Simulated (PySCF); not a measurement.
Gas-phase reaction: 2 H3SiOH + 2 SiO(OH)2 + 3 O2 ⇌ 2 Si2O(OH)6

Energies from PySCF (xtb for GFN2), thermal terms from the rigid-rotor harmonic-oscillator model, ideal gas at 1 bar. † marks an energy on the PBE0/def2-TZVP geometry and frequencies; other levels use their own. CCSD(T) freezes the core. Open shells (unrestricted): O2 (multiplicity 3); the rest are closed-shell singlets. GFN2 has no spin-polarisation term. No R ln 2 is added for the mirror-image form of Si2O(OH)6. H3SiOH, SiO(OH)2, Si2O(OH)6: computed as isolated molecules; such fragments, hydroxides, amides, oligomers or adducts are transient or little studied in the gas. CCSD(T) isn't extrapolated to the basis-set limit. The harmonic model lacks anharmonicity and excited electronic states, which grow with temperature; levels with a mode under 35 cm⁻¹ are left out. Internal rotation in H3SiOH, SiO(OH)2, Si2O(OH)6 is treated as a harmonic vibration of one conformer, which makes the entropy rough.

ΔH° and ΔS° at 298 K: BLYP/def2-TZVP† -2335 kJ, -810 J/K; CCSD(T)/def2-SVP† -2475 kJ, -810 J/K; GFN2-xTB -2848 kJ, -784 J/K; M06-2X/def2-TZVP† -2781 kJ, -810 J/K.

Task: With the heat capacities included, give log10 K (1 bar) at 500, 600, 1200, 1400, 1600 K from BLYP/def2-TZVP†, CCSD(T)/def2-SVP†, GFN2-xTB, M06-2X/def2-TZVP†.

Result: 
```csv
T (K),BLYP/def2-TZVP†,CCSD(T)/def2-SVP†,GFN2-xTB,M06-2X/def2-TZVP†
500,201.9,216.6,256.8,248.5
600,161.5,173.7,207.5,200.4
1200,61.2,67.3,84.9,80.7
1400,47.1,52.3,67.6,63.7
1600,36.5,41.1,54.6,51.1
```
